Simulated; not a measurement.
A user runs the unnamed code on Ba₂HfO₄ (I4/mmm, 7 atoms in the cell) and asks whether the run is sound. The aim is a self-consistent single point with DFT, PBEsol, plane waves, default PAW files made with PBE.

Input as run:

Input for the unnamed code:
```yaml
# Ba2HfO4
crystal:
  lattice:
    - [-2.079729, 2.079729, 7.286064]
    - [2.079729, -2.079729, 7.286064]
    - [2.079729, 2.079729, -7.286064]
  atoms:
    - { symbol: Hf, position: [0.000000, 0.000000, 0.000000] }
    - { symbol: Ba, position: [0.360750, 0.360750, 0.000000] }
    - { symbol: Ba, position: [0.639250, 0.639250, 0.000000] }
    - { symbol: O, position: [0.500000, 0.000000, 0.500000] }
    - { symbol: O, position: [0.000000, 0.500000, 0.500000] }
    - { symbol: O, position: [0.182400, 0.182400, 0.000000] }
    - { symbol: O, position: [0.817600, 0.817600, 0.000000] }
basis:
  ecutwfc: 125.0
kpoints:
  mp_grid: { grid: [6, 6, 6] }
hamiltonian:
  xc: pbesol
  pseudopotentials: { kind: paw }
scf:
  occupations: { method: fermi_dirac, width: 0.1 }
output:
  forces: true
  eigenvalues: true
  stress: true
```

Log, with long lists cut:

```
WARN basis.ecutwfc = 125 eV is below the records' recommended cutoff, and the density's cutoff is lower with it unless basis.ecutrho_ratio is high enough to …
   [... lines left out ...]
Bands: 42, of which v1, the nominal top of the filled ones, is band 35 counted from 1 (34 counted from 0)
Symmetry: 16 space group operations
Space group: I4/mmm (ITA 139), of the structure as read, at distance tolerance 5.0e-5 Å
k-points: 30 of 216
PAW frozen core: Hf, regenerated for the run's functional, and the local potential with it
PAW frozen core: Ba, regenerated for the run's functional, and the local potential with it
PAW frozen core: O, regenerated for the run's functional, and the local potential with it
Initial density: superposition of atomic densities (neutral atoms: chi_scale 0, normalization atom), corrected by the library's trained network
Initial wavefunctions: pseudopotential atomic-orbital guess
Eigensolver: davidson
Functional: x = pbesol(κ = 0.804, μ = 0.12345679012345678), c = pbesol(β = 0.046)
SCF iter   1: F=—  HF=-29423.121454 eV  |F-HF|=—  |Δ(HF+E_count)|=         —  Δρ=3.99e-1  dr2=1.51e2  ethr=1.77e-3  ⟨swp⟩=8.2  Hψ=5173  notcnv=0
all-band conjugate gradients solve this SCF's bands
preconditioner: auto → LDOS
SCF iter   2: F=—  HF=-29363.052313 eV  |F-HF|=—  |Δ(HF+E_count)|=    6.01e1  Δρ=1.59e-1  dr2=3.30e1  ethr=1.77e-3  ⟨swp⟩=5.8  Hψ=4731  notcnv=0
   [... lines left out ...]
SCF iter   8: F=—  HF=-29352.118719 eV  |F-HF|=—  |Δ(HF+E_count)|=   1.31e-3  Δρ=9.31e-5  dr2=1.60e-5  ethr=4.15e-8  ⟨swp⟩=2.0  Hψ=2308  notcnv=0  defer=16
SCF iter   9: F=—  HF=-29352.118717 eV  |F-HF|=—  |Δ(HF+E_count)|=   2.12e-6  Δρ=1.98e-5  dr2=6.54e-7  ethr=2.28e-8  ⟨swp⟩=2.4  Hψ=1681  notcnv=0  defer=16
SCF iter  10: F=-29352.118717 eV  HF=-29352.118717 eV  |F-HF|=1.57e-8  |Δ(HF+E_count)|=   3.68e-9  Δρ=4.58e-6  dr2=3.06e-8  ethr=1.43e-10  ⟨swp⟩=9.3  Hψ=4944  notcnv=0
SCF 1 converged in 10 iterations: F = -29352.118717 eV  dr2 = 3.06e-8
Free energy (F): -29352.118717 eV
Internal energy: -29352.106531 eV  (E = F + TS)
E sigma→0 (E₀):  -29352.112624 eV
Entropy (-TS):   -0.012187 eV (-1.741 meV/atom)
Fermi energy:    10.627726 eV
--- Forces (eV/Å), atoms counted from 1 ---
  atom   1  Hf    -0.00000000     0.00000000     0.00000000
  atom   2  Ba     0.00000000     0.00000000    -0.51182661
  atom   3  Ba     0.00000000    -0.00000000     0.51182661
  atom   4  O      0.00000000     0.00000000     0.00000000
  atom   5  O      0.00000000    -0.00000000     0.00000000
  atom   6  O      0.00000000     0.00000000    -4.42016588
  atom   7  O      0.00000000     0.00000000     4.42016588
--- Stress (GPa, compression-positive) ---
      -20.256213       0.000000       0.000000
        0.000000     -20.256213       0.000000
        0.000000       0.000000     -23.499739
  P = ⅓ Tr σ = -21.3374 GPa (-213.374 kbar)
  The stress holds the Pulay correction. Without it, at fixed plane waves, as pw.x and ABINIT print it: P = -683.5781 GPa
```

Task: Is this run sound? If not, what is wrong?

Result: The run is not sound. The fault is a basis or grid far too coarse for these potentials. Far below the cutoff that the potentials were made for, the basis cannot represent the orbitals near the nuclei, and energies, forces and above all the stress go wrong. To fix it, restore the cutoff that the potentials need and check convergence. The run converged in 10 iterations without an error; against the sound input the free energy rises by 32.0 eV/atom, the pressure goes from -9.60 to -21.34 GPa, the largest force goes from 2.925 to 4.420 eV/Å and no clean gap remains on the mesh (levels overlap or are partly filled), against 1.89 eV before. At a fixed set of plane waves, without the program's Pulay estimate, the pressure is -683.58 GPa against -10.03 GPa.

The sound input it was made from differs as follows (other fixes are possible):
```diff
-basis:
-  ecutwfc: 125.0
```

With that input, the run converged in 8 iterations: free energy E − TS (on the zero of these files) -29576.3956 eV; gap on the k-point mesh 1.89 eV; pressure -9.60 GPa; largest force (vector length) 2.925 eV/Å (DFT, PBEsol, plane waves, default PAW files made with PBE).

On the sound input: the starting cell was generated: these elements placed on a structure prototype, without a prior relaxation; it need not be a known phase or ordering of this composition. Spin-orbit coupling is off. With a pressure of about -10 GPa the cell is away from its equilibrium volume at this level. Forces in this geometry exceed 1 eV/Å. The unnamed code's pressure includes its estimate of the finite-basis (Pulay) stress.
